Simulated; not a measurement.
**Short convergence ladders for ZnO (P3m1, 4 atoms in the cell)**

```xyz
4
Lattice="1.6299 -2.8230 0.0000 1.6299 2.8230 0.0000 0.0000 0.0000 5.2256" Properties=species:S:1:pos:R:3 pbc="T T T"
Zn     1.6299    -0.9410     2.6628
Zn     1.6299     0.9410     0.0000
O      1.6299    -0.9410     4.6090
O      1.6299     0.9410     1.9962
```

Base method: PBE (plane waves, PAW).

Base settings: basis.ecutwfc = 30.9 Ry; kpoints.mp_grid.grid = 9 9 5; hamiltonian.xc = pbe; hamiltonian.pseudopotentials = {kind: paw} (the program's default PAW files); scf.occupations.method = fermi_dirac; scf.occupations.width = 0.0015 Ry.

The count of work is k-points × plane waves × bands × iterations; it is no time. Core times come from one kind of shared machine, to one figure; runs under 30 s give none.

**The cutoff for other potential files**

Level: DFT, PBE, plane waves, norm-conserving files (source: dft).

In this ladder: hamiltonian.pseudopotentials = {kind: nc, source: dft}.

The second cell is the first with its lattice scaled by 0.98.

The mesh stays at the base's, so the ladder's end is converged at best in this setting alone.

The first pressure column holds the program's estimate of the finite-basis (Pulay) stress, which hides part of the cutoff error; the other is without it.

| basis.ecutwfc | free energy less the last step's (meV/atom) | energy of the compressed cell less the first (meV/atom) | pressure (GPa) | pressure without the Pulay estimate (GPa) | largest difference of a force vector from the last step's (eV/Å) | count of work / last | core time / last (rough) |
|---|---|---|---|---|---|---|---|
| 41.2 Ry | 21328.96 | 46.12 | -2.30 | -1129.31 | 0.147 | 0.11 | – |
| 50 Ry | 5305.04 | 32.49 | 4.16 | -405.20 | 0.147 | 0.16 | – |
| 63.9 Ry | 333.61 | 35.20 | 2.93 | -38.10 | 0.023 | 0.21 | – |
| 77.5 Ry | 13.83 | 35.43 | 3.30 | 0.91 | 0.001 | 0.28 | – |
| 91.1 Ry | 0.78 | 35.32 | 3.29 | 3.24 | 0.000 | 0.36 | – |
| 109.5 Ry | 0.45 | 35.32 | 3.29 | 3.27 | 0.000 | 0.47 | 0.5 |
| 136.7 Ry | 0.23 | 35.32 | 3.29 | 3.28 | 0.000 | 0.66 | 0.6 |
| 182.3 Ry | 0.00 | 35.31 | 3.29 | 3.28 | 0.000 | 1.0 | 1 |

Coarsest basis.ecutwfc that holds the pressure within 0.05 GPa of the last step, with all finer ones: 77.5 Ry, at 0.28 of the last step's count of work; the step before is off by 0.36 GPa.

Coarsest basis.ecutwfc that holds the pressure without the Pulay estimate within 1 GPa of the last step, with all finer ones: 91.1 Ry, at 0.36 of the last step's count of work; the step before is off by 2.4 GPa.

Coarsest basis.ecutwfc that holds the energy of the compressed cell less the first within 0.2 meV/atom of the last step, with all finer ones: 63.9 Ry, at 0.21 of the last step's count of work; the step before is off by 2.8 meV/atom.

The energy difference between the two cells stays within 1 meV/atom of the last step's from 63.9 Ry on, the total only from 91.1 Ry on: much of the error is common to both cells and cancels.

At the lowest cutoff the pressure without the Pulay estimate lies 1130 GPa under the last step's, the usual sign of Pulay stress in an incomplete plane-wave basis.

**The relaxed cell against the cutoff**

On ZnO (P6_3mc, 4 atoms in the cell): atoms on their sites.

In this ladder: relax = cell and atoms.

The mesh stays at the base's, so the ladder's end is converged at best in this setting alone.

| basis.ecutwfc | relaxed volume (Å³/atom) | relaxation steps |
|---|---|---|
| 18.4 Ry | 12.532 | 42 |
| 21.7 Ry | 12.210 | 19 |
| 26.1 Ry | 12.296 | 10 |
| 30.9 Ry | 12.325 | 7 |
| 37.1 Ry | 12.321 | 5 |
| 46.3 Ry | 12.321 | 5 |
| 61.7 Ry | 12.321 | 5 |

Coarsest basis.ecutwfc that holds the relaxed volume within 0.062 Å³/atom of the last step, with all finer ones: 26.1 Ry; the step before is off by 0.11 Å³/atom.

At the lowest cutoff the cell relaxes to a volume 1.7 % larger than at the highest. The program relaxes on a stress corrected for the finite basis.

On the base run: the starting cell has typed, rounded lattice constants, without a prior relaxation at this level. Its lattice was rescaled by up to half a per cent. One atom was moved a little off its site on purpose.

Keys are those of the program.
